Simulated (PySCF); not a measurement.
Gas-phase reaction: 4 SiHCl + 2 SiH4 → 2 SiHCl2 + i-Si4H10

Energies from PySCF, thermal terms from the rigid-rotor harmonic-oscillator model, ideal gas at 1 bar. † marks an energy on the PBE0/def2-TZVP geometry and frequencies; other levels use their own. CCSD(T) freezes the core. 6-31G* has spherical d functions here. Open shells (unrestricted): SiHCl2 (multiplicity 2); the rest are closed-shell singlets. B3LYP is the form with VWN-RPA correlation. SiHCl, SiHCl2: computed as isolated molecules; such fragments, hydroxides, amides, oligomers or adducts are transient or little studied in the gas. CCSD(T) isn't extrapolated to the basis-set limit.

```tsv
level	ΔH°(298 K), kJ
B3LYP/6-31G*	-400
B3LYP/def2-TZVP†	(withheld)
CCSD(T)/def2-SVP†	-410
HF/def2-TZVP†	-450
M06-2X/def2-TZVP†	-441
PBE/def2-SVP	(withheld)
PBE/def2-TZVP†	(withheld)
PBE0/def2-SVP†	-514
PBE0/def2-TZVP	(withheld)
ωB97X-V/def2-TZVP†	-492
```

### Question
Complete the blanks.

### Answer

- B3LYP/def2-TZVP†, ΔH°(298 K), kJ: -399
- PBE/def2-SVP, ΔH°(298 K), kJ: -484
- PBE/def2-TZVP†, ΔH°(298 K), kJ: -479
- PBE0/def2-TZVP, ΔH°(298 K), kJ: -512
